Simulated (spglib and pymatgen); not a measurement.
**DyPPd in Pnma**

Space group Pnma (No. 62); a = 6.926 Å, b = 4.001 Å, c = 7.724 Å, α = β = γ = 90.00°

```
atom  site  symmetry       x       y       z
----  ----  --------  ------  ------  ------
Dy      4c       .m.  0.0298  0.2500  0.6892
P       4c       .m.  0.2500  0.2500  0.3785
Pd      4c       .m.  0.1501  0.2500  0.0619
```

Problem. What layers does a cut along (110) meet, and what is the surface unit cell?

Solution. Surface mesh 7.724 Å × 7.999 Å, angle 90.0°, area 61.78 Å². The stacking repeats (up to a lateral shift) every 3.465 Å. Layers (atoms within 0.1 Å grouped), per mesh:

```
layer  height (Å)  atoms  gap to next (Å)
-----  ----------  -----  ---------------
1            0.00     Dy             0.21
2            0.21     Dy             0.42
3            0.62     Pd             0.35
4            0.97     P2             0.35
5            1.32     Pd             0.42
6            1.73     Dy             0.21
7            1.94     Dy             0.42
8            2.36     Pd             0.35
9            2.70     P2             0.35
10           3.05     Pd             0.42
```

The structure is the DFT-relaxed one (GGA, GGA+U or r2SCAN) of Materials Project entry mp-1212811. (spglib and pymatgen; tolerance 0.01 Å.)
